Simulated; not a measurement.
We look at the energy of one form of CaTiO3 over another. The value is E(A) − E(B), in meV per atom.

A: CaTiO3 (I4/mcm), 10 atoms in the cell; this is a cell whose start was taken from, or built on, an entry of a structure database, and that this text hasn't matched to a measured one; spin state with PBE: run without spin, k-point mesh 10×10×10 on the run's own vectors.
```
CELL_PARAMETERS angstrom
      5.40754     0.00000     0.00000
      0.00000     5.40754     0.00000
     -2.70377    -2.70377     3.91278
ATOMIC_POSITIONS crystal
  Ca 0.25000 0.75000 0.50000
  Ca 0.75000 0.25000 0.50000
  Ti 0.50000 0.50000 0.00000
  Ti 0.00000 0.00000 0.00000
  O  0.30889 0.19111 0.00000
  O  0.69111 0.80889 0.00000
  O  0.19111 0.69111 0.00000
  O  0.80889 0.30889 0.00000
  O  0.25000 0.25000 0.50000
  O  0.75000 0.75000 0.50000
```

B: CaTiO3 (cubic perovskite, Pm-3m), 5 atoms in the cell; spin state with PBE: run without spin, k-point mesh 10×10×10 on the run's own vectors.
```yaml
crystal:
  lattice:
    - [3.88236, 0.00000, 0.00000]
    - [0.00000, 3.88236, 0.00000]
    - [0.00000, 0.00000, 3.88236]
  atoms:
    - { symbol: Ca, position: [0.00000, 0.00000, 0.00000] }
    - { symbol: Ti, position: [0.50000, 0.50000, 0.50000] }
    - { symbol: O, position: [0.50000, 0.50000, 0.00000] }
    - { symbol: O, position: [0.50000, 0.00000, 0.50000] }
    - { symbol: O, position: [0.00000, 0.50000, 0.50000] }
```

All numbers come from an electronic-structure code, plane waves with PAW, its PAW set soft_1, cutoff 420 eV. The structures are at rest with PBE; other levels are single points on them. Neutral cells; Fermi-Dirac smearing of at most 0.05 eV in the solids, energies taken to zero width. The lattices are those relaxed with PBE, so at other levels the solids can be strained. Space groups of crystals are read within 0.01 Å. No zero-point or thermal terms. No structure search was made; lower ones may exist. No phonons were computed, so the higher form may be unstable once its symmetry is let go.

### Question
What is the computed value (LDA)?

### Answer
-59 meV/atom for A less B, so CaTiO3 (I4/mcm) (A) lies lower.
